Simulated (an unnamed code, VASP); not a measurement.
# Na2B: VASP beside the unnamed code, part 2 of 2

One calculation is typed for both programs; each brings its own data sets and cutoff. How far apart do they land? The cell is invented: other elements were put on sites of a known structure type. It may not be a known or stable phase. The cell is taken from a series of VASP runs on this material, whose earlier steps may have relaxed, scaled or displaced it; both programs get it as it stands.

VASP 6.6.1 and the unnamed code.

So far. Step 2 (VASP: band structure, PBEsol): The run ends at a pressure of -0.04 GPa.

## Step 3: unnamed code: band structure, PBEsol

Level of this step: the unnamed code beside VASP: Kohn-Sham DFT, plane waves, PBEsol (unnamed code).

The unnamed code runs on its default PAW (the set named soft_2) files.

The same cell, functional, mesh and smearing now go to the unnamed code, which takes its cutoff from its data sets.

Contents of input.yaml:

```yaml
crystal:
  lattice:
    - [4.8369192407, 0.0, 0.0]
    - [0.0, 4.8369192407, 0.0]
    - [0.0, 0.0, 2.6444670249]
  atoms:
    - { symbol: Na, position: [0.5, 0.0, 0.5] }
    - { symbol: Na, position: [0.0, 0.5, 0.5] }
    - { symbol: B, position: [0.5, 0.5, 0.0] }
hamiltonian:
  xc: pbesol
  pseudopotentials: { kind: paw }
kpoints:
  mp_grid: { grid: [4, 4, 7] }
  band_path:
    path:
      - [0.0, 0.0, 0.0]
      - [0.0, 0.13333, 0.0]
      - [0.0, 0.3, 0.0]
      - [0.0, 0.46667, 0.0]
      - [0.1, 0.5, 0.0]
      - [0.26667, 0.5, 0.0]
      - [0.43333, 0.5, 0.0]
      - [0.43333, 0.43333, 0.0]
      - [0.26667, 0.26667, 0.0]
      - [0.1, 0.1, 0.0]
      - [0.0, 0.0, 0.03333]
      - [0.0, 0.0, 0.2]
      - [0.0, 0.0, 0.36667]
      - [0.0, 0.0, 0.5]
      - [0.0, 0.16667, 0.5]
      - [0.0, 0.3, 0.5]
      - [0.0, 0.46667, 0.5]
      - [0.1, 0.5, 0.5]
      - [0.26667, 0.5, 0.5]
      - [0.43333, 0.5, 0.5]
      - [0.43333, 0.43333, 0.5]
      - [0.26667, 0.26667, 0.5]
      - [0.1, 0.1, 0.5]
      - [0.0, 0.5, 0.03333]
      - [0.0, 0.5, 0.2]
      - [0.0, 0.5, 0.36667]
      - [0.5, 0.5, 0.0]
      - [0.5, 0.5, 0.16667]
      - [0.5, 0.5, 0.33333]
      - [0.5, 0.5, 0.5]
    npoints: 1
scf:
  occupations: { method: methfessel_paxton, width: 0.2 }
  n_extra_bands: 7
output:
  forces: true
  stress: true
  eigenvalues: true
```

Started as:

```bash
dft run input.yaml --threads 2 --pin off --max-ram 4608MiB --backend cpu --events-out ev --progress --plain --runs-dir out
```

Numbers of over 12 decimals in the logs are rounded to 6 here.

The log of the run:

```text
scf.n_extra_bands = 7 over 11 filled bands (N_el = 21.0): the run solves 18 bands
Engine: dft, aarch64-unknown-linux-gnu
Pseudopotentials: kind: paw
Pseudopotential: Na, paw, valence charge 9, recommended cutoff 420 eV (normal), Na.paw
Pseudopotential: B, paw, valence charge 3, recommended cutoff 420 eV (normal), B.paw
Functional definition: PBEsol
  exchange = pbesol_x
  correlation = pbesol_c
Crystal: 3 atoms, lattice volume = 61.869 Å³
Basis set: ecut = 420 eV, 1213 PW (Γ), exchange–correlation on 72×72×36 points (8 copies of the dense FFT grid, shifted against one another)
Bands: 18, of which v1, the nominal top of the filled ones, is band 11 counted from 1 (10 counted from 0)
Symmetry: 16 space group operations
Space group: P4/mmm (ITA 123), of the structure as read, at distance tolerance 4.0e-5 Å
k-points: 24 of 112
Non-local potential: Na, projectors of the file, l = 0: 3, l = 1: 2, l = 2: 1
Non-local potential: B, projectors of the file, l = 0: 2, l = 1: 2, l = 2: 1
PAW form: soft (Blöchl's): semilocal exchange-correlation on the pseudo side does not see the compensation charge
PAW frozen core: Na, regenerated for the run's functional, and the local potential with it (the file was generated under x = pbe(κ = 0.804, μ = 0.219515), c = pbe(β = 0.066725))
PAW frozen core: B, regenerated for the run's functional, and the local potential with it (the file was generated under x = pbe(κ = 0.804, μ = 0.219515), c = pbe(β = 0.066725))
PAW one-centre angular grid: Na, 110 points (default); XC on 64 Gauss nodes
PAW one-centre angular grid: B, 110 points (default); XC on 64 Gauss nodes
Initial density: superposition of atomic densities (neutral atoms: chi_scale 0, normalization atom), corrected by the library's trained network
Initial wavefunctions: pseudopotential atomic-orbital guess
Functional: x = pbesol(κ = 0.804, μ = 0.123457), c = pbesol(β = 0.046)
SCF iter   1: F=—  HF=-3101.359626 eV  |F-HF|=—  |Δ(HF+E_count)|=         —  Δρ=2.81e-3  dr2=5.05e-3  ethr=1.77e-3  ⟨swp⟩=4.9  Hψ=1831  notcnv=0  defer=1
preconditioner: auto → none  [metal: Δε(μ)=0.068 eV  Ē_g=8.753 eV  σ=0.200 eV  W_gap=0.27  n_scr=8 (ndim 8)  ℏωp=10.6 eV  f_vac=0.000  D(μ)=1.43/eV (n_scr^D=8)  sad-step TF]
SCF iter   2: F=—  HF=-3101.357999 eV  |F-HF|=—  |Δ(HF+E_count)|=   1.63e-3  S|Δr|=    0.00e0  Δρ=1.34e-3  dr2=1.56e-3  ethr=2.40e-5  ⟨swp⟩=2.2  Hψ=763  notcnv=0  defer=1
SCF iter   3: F=—  HF=-3101.357975 eV  |F-HF|=—  |Δ(HF+E_count)|=   2.38e-5  S|Δr|=    0.00e0  Δρ=3.93e-4  dr2=2.28e-4  ethr=7.41e-6  ⟨swp⟩=2.0  Hψ=449  notcnv=0  defer=1
SCF iter   4: F=—  HF=-3101.357937 eV  |F-HF|=—  |Δ(HF+E_count)|=   3.80e-5  S|Δr|=    0.00e0  Δρ=1.34e-4  dr2=2.94e-5  ethr=1.09e-6  ⟨swp⟩=1.9  Hψ=440  notcnv=0  defer=1
SCF iter   5: F=—  HF=-3101.357903 eV  |F-HF|=—  |Δ(HF+E_count)|=   3.34e-5  S|Δr|=    0.00e0  Δρ=5.92e-5  dr2=5.66e-6  ethr=1.40e-7  ⟨swp⟩=1.1  Hψ=388  notcnv=0  defer=1
SCF iter   6: F=—  HF=-3101.357903 eV  |F-HF|=—  |Δ(HF+E_count)|=   5.28e-7  S|Δr|=    0.00e0  Δρ=1.23e-5  dr2=2.33e-7  ethr=2.70e-8  ⟨swp⟩=1.8  Hψ=413  notcnv=0  defer=1
SCF iter   7: F=-3101.357903 eV  HF=-3101.357903 eV  |F-HF|=1.67e-9  |Δ(HF+E_count)|=   1.93e-8  S|Δr|=    0.00e0  Δρ=1.42e-6  dr2=2.96e-9  ethr=4.76e-10  ⟨swp⟩=7.5  Hψ=1519  notcnv=0
SCF 1 converged in 7 iterations: F = -3101.357903 eV  dr2 = 2.96e-9
  greatest PAW one-centre occupation: 0.999 electrons in one spin orbital (limit 2), on the Na atom at site 1 (counted from 0), in its partial waves of l = 0
NSCF: frozen V_eff on 30 k-points
SCF converged after 7 iterations
Stability not checked: this state was not tested for a lower state beside it, because cold or Methfessel-Paxton smearing, or corrected tetrahedra, fill the levels in a way that the test cannot read (fill_not_monotonic; see scf.lower_state_search)
Free energy (F): -3101.357903 eV
Harris-Foulkes:  -3101.357903 eV  (|F-HF|=1.67e-9)
Internal energy: -3101.352686 eV  (E = F + TS)
E sigma→0 (E₀):  -3101.356599 eV
Entropy (-TS):   -0.005217 eV (-1.739 meV/atom)
Fermi energy:    3.289090 eV
Step filling:    the computed levels leave a gap of 0.0530 eV = 0.3 smearing widths at the electron count; against every level under it full and every level over it empty, smearing changes F+E_penalty+E_count by -2.504 meV and its σ→0 estimate by -1.200 meV
--- Per-component energies (eV) ---
  E_band       = -440.047311
  E_kinetic    = 279.808289
  E_local      = -2774.503390  (includes V_loc(G=0)·N_el)
  E_nonlocal   = 246.269015
  E_hartree    = 1010.528181
  E_xc         = -105.177577
  E_vxc        = -132.782180  (∫ρ·V_xc dr)
  E_paw        = -581.861320  (= ΣΔE_a)
  E_vpaw       = -79.894860  (= ΣTr[D̂ρ^β])
  E_aug_tail   = -0.000079  (compensation charges beyond the density's cutoff)
  E_ewald      = -1176.539904
  E_core_change = 0.124098  (= ΣΔE_core)
  E_smearing   = -0.005217  (= −TS)
  E_closure    = -0.000000  (closes the sum)
  Σ components = -3101.357903   (vs F -3101.357903, Δ=0.00e0)
--- Forces (eV/Å), atoms counted from 1 ---
  atom   1  Na     0.00000000     0.00000000     0.00000000
  atom   2  Na     0.00000000     0.00000000     0.00000000
  atom   3  B      0.00000000     0.00000000     0.00000000
  max |Σ_I F_I| component: 4.95e-29 eV/Å
--- Stress (GPa, compression-positive) ---
        0.133377       0.000000       0.000000
        0.000000       0.133377       0.000000
        0.000000       0.000000       0.062164
  P = ⅓ Tr σ = 0.1096 GPa (1.096 kbar)
--- Band table (eV; the first three rows and the last of 24) ---
  k-point 0: bands = [... 7 lower, -20.5669, -3.7521, 2.6455, 2.6455, 3.3091, 7.4139, 9.8366, 9.8366, ... 3 higher]
  k-point 1: bands = [... 7 lower, -20.6140, -3.3730, 2.9567, 2.9567, 3.7246, 7.8645, 8.2903, 10.1337, ... 3 higher]
  k-point 2: bands = [... 7 lower, -20.5889, -2.2622, 3.8184, 3.8184, 4.8807, 5.2624, 9.0832, 10.8880, ... 3 higher]
  k-point 23: bands = [... 7 lower, -20.5471, -0.2016, 2.6291, 4.2089, 4.2089, 6.8914, 9.6296, 9.6296, ... 3 higher]
```

Run time: 4.3 s. Hardware: 2 threads of Arm Neoverse N1, shared host; peak memory 0.29 GiB.

The column dr2 measures how far the density is from self-consistency, as an energy; F and HF (Harris–Foulkes) agree once it is small.

## Step 4: Side by side

Known differences besides the potentials themselves: the data sets hold 21 valence electrons in the unnamed code (default PAW (the set named soft_2) files) and 17 in VASP; the unnamed code makes its cores anew for this functional, VASP keeps those of its PBE data sets; VASP leaves aspherical gradient terms in its spheres out (LASPH is not set), the unnamed code keeps them. Total energies have different zeros and are not compared.

Both answers:

```
      quantity  unnamed  VASP  difference
pressure (GPa)    0.11  -0.04       +0.15
```

Levels from 3 eV below to 2 eV above the Fermi level differ by 3 meV r.m.s. and 6 meV at most; each VASP level is matched to the nearest of the unnamed code, which flatters the figure a little.

## Step 5: VASP: single point, PBEsol

A single point gives forces, pressure and levels at one fixed geometry, so differences don't come from the geometry; what else differs is listed under the comparison.

Contents of INCAR:

```
SYSTEM = Na2B
PREC = Accurate
ENCUT = 420
EDIFF = 1E-06
NELM = 100
ISMEAR = 1
SIGMA = 0.2
LREAL = .FALSE.
ALGO = Normal
GGA = PS
LORBIT = 11
LWAVE = .FALSE.
LCHARG = .FALSE.
LOPTICS = .TRUE.
NEDOS = 1500
CSHIFT = 0.1
NBANDS = 32
```

Contents of POSCAR:

```
Na2B
1.0
    4.8369192407      0.0000000000      0.0000000000
    0.0000000000      4.8369192407      0.0000000000
    0.0000000000      0.0000000000      2.6444670249
Na B
2 1
Direct
    0.5000000000      0.0000000000      0.5000000000
    0.0000000000      0.5000000000      0.5000000000
    0.5000000000      0.5000000000      0.0000000000
```

Contents of KPOINTS:

```
Automatic mesh
0
Gamma
6 6 11
0 0 0
```

Potentials, in the order of the species: Na_pv and B (PBE family, release 64).

Started as:

```bash
mpirun -np 1 vasp_std
```

The log of the run:

```text
[banner, memory and clock lines left out]
running    1 mpi-ranks, on    1 nodes
[...]
[... a notice as in an earlier step ...]

 LDA part: xc-table for (Slater+PW92), standard interpolation
 POSCAR, INCAR and KPOINTS ok, starting setup
[...]
entering main loop
       N       E                     dE             d eps       ncg     rms          rms(c)
DAV:   1     0.164136879141E+03    0.16414E+03   -0.61794E+03  4000   0.463E+02
DAV:   2     0.408680573914E+01   -0.16005E+03   -0.14748E+03  3952   0.210E+02
DAV:   3    -0.724884405447E+01   -0.11336E+02   -0.11213E+02  4656   0.499E+01
DAV:   4    -0.741873847516E+01   -0.16989E+00   -0.16984E+00  4608   0.675E+00
[...]
DAV:  11    -0.668353759575E+01    0.17609E-04   -0.14194E-05  4920   0.140E-02    0.594E-03
DAV:  12    -0.668353657485E+01    0.10209E-05   -0.25778E-06  4760   0.514E-03    0.147E-03
DAV:  13    -0.668353654698E+01    0.27873E-07   -0.16800E-07  2920   0.167E-03
   1 F= -.66835365E+01 E0= -.66806986E+01  d E =-.851387E-02
 optical routines
 imaginary and real dielectric function
 recalculating local potential from charge density
 direction            1
 direction            2
 direction            3
```

From OUTCAR (step 5):

```text
  Total        0.1161447      0.1161447     -0.3130192      0.0000000     -0.0000000      0.0000000
  in kB        3.0076986      3.0076986     -8.1059845      0.0000000     -0.0000000      0.0000000
  external PRESSURE =      -0.6968625 kB  Pullay stress =       0.0000000 kB

  FREE ENERGIE OF THE ION-ELECTRON SYSTEM (eV)
  ---------------------------------------------------
  free  energy   TOTEN  =        -6.6835365470 eV

  energy  without entropy=       -6.6750226792  energy(sigma->0) =       -6.68069859

[... 2 parts as in an earlier step ...]

[... 2 further parts left out ...]
[key lines of the parts left out:]
E-fermi :   1.3695
```

The intraband (Drude) part is not in this spectrum.

## Step 6: unnamed code: single point, PBEsol

The same cell, functional, mesh and smearing now go to the unnamed code, which takes its cutoff from its data sets.

The cell is taken from a series of VASP runs on this material, whose earlier steps may have relaxed, scaled or displaced it; both programs get it as it stands.

input.yaml, the sections that differ from step 3:

```yaml
kpoints:
  mp_grid: { grid: [6, 6, 11] }
scf:
  occupations: { method: methfessel_paxton, width: 0.2 }
  n_extra_bands: 4
# crystal, hamiltonian, output: as in step 3
```

Started as:

```bash
dft run input.yaml --threads 2 --pin off --max-ram 4608MiB --backend cpu --events-out ev --progress --plain --runs-dir out
```

The log of the run:

```text
[...]
Crystal: 3 atoms, lattice volume = 61.869 Å³
Basis set: ecut = 420 eV, 1213 PW (Γ), exchange–correlation on 72×72×36 points (8 copies of the dense FFT grid, shifted against one another)
Bands: 15, of which v1, the nominal top of the filled ones, is band 11 counted from 1 (10 counted from 0)
Symmetry: 16 space group operations
[...]
k-points: 60 of 396
[...]
P = ⅓ Tr σ = 0.0744 GPa (0.744 kbar)
--- Band table (eV; the first three rows and the last of 60) ---
  k-point 0: bands = [... 7 lower, -20.5307, -3.8480, 2.5868, 2.5868, 3.3136, 7.4295, 9.8428, 9.8428]
  k-point 1: bands = [... 7 lower, -20.5640, -3.6944, 2.7138, 2.7138, 3.4823, 7.6145, 9.0927, 9.9648]
  k-point 2: bands = [... 7 lower, -20.5837, -3.2377, 3.0854, 3.0854, 3.9847, 7.3310, 8.1491, 10.3153]
  k-point 59: bands = [... 7 lower, -20.5215, -0.0244, 2.1021, 4.3346, 4.3346, 7.3459, 9.3858, 9.3885]
[key lines of the parts left out:]
SCF converged after 6 iterations
Free energy (F): -3101.256814 eV
Fermi energy:    3.426996 eV
```

It took 4.6 s on 2 threads; peak memory 0.33 GiB; 4.9 s of CPU time.

The run ends at a pressure of 0.07 GPa.

## Step 7: Differences

Compared:

```
      quantity  unnamed  VASP  difference
pressure (GPa)    0.07  -0.07       +0.14
```

## Step 8: Outcome

* r.m.s. difference of levels near the Fermi level (band structure, PBEsol): 2.9 meV
* difference in pressure (single point, PBEsol): 0.14 GPa

The difference in pressure is 0.14 GPa (single point, PBEsol), within the 1 GPa picked in this series as the mark of a large difference. Such differences can come from data sets, numerical settings and the points named under the comparisons, not from the functional's error against experiment.

[Lines on the potential files, build, host, timing and source positions are cut from VASP's logs without a mark.]

[Logs are printed without paths, hosts, clocks, repeated set-up lines and the standing remarks that a program may print on its own settings, such as how far it seeks lower states.]

[Hosts, paths, dates, database ids (printed as entryN), source tags and the programs' standing remarks are cut or masked in the printed files.]
